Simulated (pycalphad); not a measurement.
Computed with pycalphad from the COST 507 light-alloy database (1999), at 1 atm. These are 1990s assessments: newer ones move some temperatures and phases. Phase fractions are per mole of atoms.

Question: Give the equilibrium state of Al-64.8Sn (wt.%) at 425 K.

Answer: FCC_A1, fraction 0.704, with <0.01 Sn wt.%; BCT_A5, fraction 0.296, with 99.92 Sn wt.%.

Question: Give the equilibrium state of Al-64.8Sn (wt.%) at 550 K.

Answer: 
```
T = 550.00 K, P = 101325 Pa, N = 1 mol of atoms
G = -21736 J/mol, H = 9111 J/mol, S = 56.09 J/(mol K)  (SER reference)
chemical potentials (J/mol): Al -17722, Sn -31327
phase             fraction      x(Al)      x(Sn)
FCC_A1              0.6944     0.9999   9.61e-05
LIQUID              0.3056     0.0348     0.9652
```

FCC_A1 is fcc; BCT_A5 is bct (Sn).
